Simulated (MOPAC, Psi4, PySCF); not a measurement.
Interaction energy of F2 ··· Br- (SMILES FF and [Br-]) (charge -1). Monomers: optimised at B3LYP-D3(BJ) (def2-TZVP), held rigid. Orientation: lowest of the rigid-body minima from ten starts at GFN2-xTB. Only R, the distance of the centres of mass, is varied, so the lowest point isn't the relaxed dimer.

Geometry at R = 5.59 Å (first 2 atoms: monomer A):
```
3

F      0.6982     0.0000     0.0000
F     -0.6982     0.0000     0.0000
Br     2.2151     3.9378     3.2948
```

MP2/aug-cc-pVTZ = Psi4 1.11 with DF-MP2/aug-cc-pVTZ, frozen core, counterpoise-corrected; SAPT0/jun-cc-pVDZ, frozen core (Psi4); PM7, restricted, heats of formation (MOPAC); RKS-B3LYP/6-31G* = restricted B3LYP/6-31G*, spherical d, no counterpoise correction in PySCF; HF/aug-cc-pVTZ, counterpoise-corrected (Psi4).

Interaction energies in kcal/mol (negative: bound); R is the distance of the centres of mass, d the F1···Br3 distance.

```csv
R / Å,d / Å,MP2/aug-cc-pVTZ,SAPT0/jun-cc-pVDZ,PM7,RKS-B3LYP/6-31G*,HF/aug-cc-pVTZ
5.01,4.78,-0.22,-0.11,-0.25,-0.96,-0.11
5.23,5.00,-0.18,-0.09,-0.20,-1.04,-0.10
5.39,5.16,-0.16,-0.08,-0.17,-1.10,-0.09
5.59,5.35,-0.13,-0.07,-0.14,-1.19,-0.08
5.76,5.52,-0.11,-0.06,-0.12,-1.28,-0.07
6.00,5.76,-0.09,-0.05,-0.10,-1.40,-0.06
6.26,6.02,-0.07,-0.04,-0.09,0.01,-0.05
6.60,6.36,-0.05,-0.03,-0.07,0.01,-0.04
7.07,6.83,-0.03,-0.02,-0.06,0.01,-0.03
7.76,7.51,-0.02,-0.01,450.63,0.01,-0.02
8.76,8.51,-0.01,-0.01,460.34,0.01,-0.01
10.08,9.83,0.00,0.00,470.23,745.11,0.00
```

Lowest grid point: MP2/aug-cc-pVTZ -0.22 kcal/mol at R = 5.01 Å; SAPT0/jun-cc-pVDZ -0.11 kcal/mol at R = 5.01 Å; PM7 -0.25 kcal/mol at R = 5.01 Å; RKS-B3LYP/6-31G* -1.40 kcal/mol at R = 6.00 Å; HF/aug-cc-pVTZ -0.11 kcal/mol at R = 5.01 Å.
